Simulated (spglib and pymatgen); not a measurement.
```cif
data_Cl28K4Y8
_chemical_formula_sum 'K4 Y8 Cl28'
_space_group_name_H-M_alt 'P21/c'
_space_group_IT_number 14
_space_group_name_Hall '-P 2ybc'
_cell_length_a 6.91535
_cell_length_b 12.59928
_cell_length_c 12.83045
_cell_angle_alpha 90.000
_cell_angle_beta 90.221
_cell_angle_gamma 90.000
loop_
_atom_site_label
_atom_site_type_symbol
_atom_site_symmetry_multiplicity
_atom_site_Wyckoff_symbol
_atom_site_fract_x
_atom_site_fract_y
_atom_site_fract_z
_atom_site_occupancy
K1 K 4 e 0.78460 0.20500 0.03570 1
Y1 Y 4 e 0.22650 0.03700 0.26310 1
Y2 Y 4 e 0.27590 0.33970 0.25220 1
Cl1 Cl 4 e 0.05660 0.47310 0.36930 1
Cl2 Cl 4 e 0.25110 0.18530 0.10370 1
Cl3 Cl 4 e 0.49240 0.17790 0.32810 1
Cl4 Cl 4 e 0.02120 0.42530 0.11710 1
Cl5 Cl 4 e 0.53900 0.44190 0.37430 1
Cl6 Cl 4 e 0.00450 0.20290 0.32650 1
Cl7 Cl 4 e 0.54150 0.41040 0.11770 1
```

**Question.** How many optical modes are there at Γ, of which symmetry, and which show in IR and Raman spectra?

**Answer.** Point group 2/m, 40 atoms in the primitive cell, 120 modes. Γ = 30Ag + 30Bg + 30Au + 30Bu. Acoustic: Au + 2Bu. IR active: 29Au + 28Bu. Raman active: 30Ag + 30Bg. Silent: none. (Labels as in phonopy's character tables, standard setting.)

Structure: Materials Project mp-1211540, relaxed with DFT. Worked out with spglib and pymatgen to 0.01 Å.
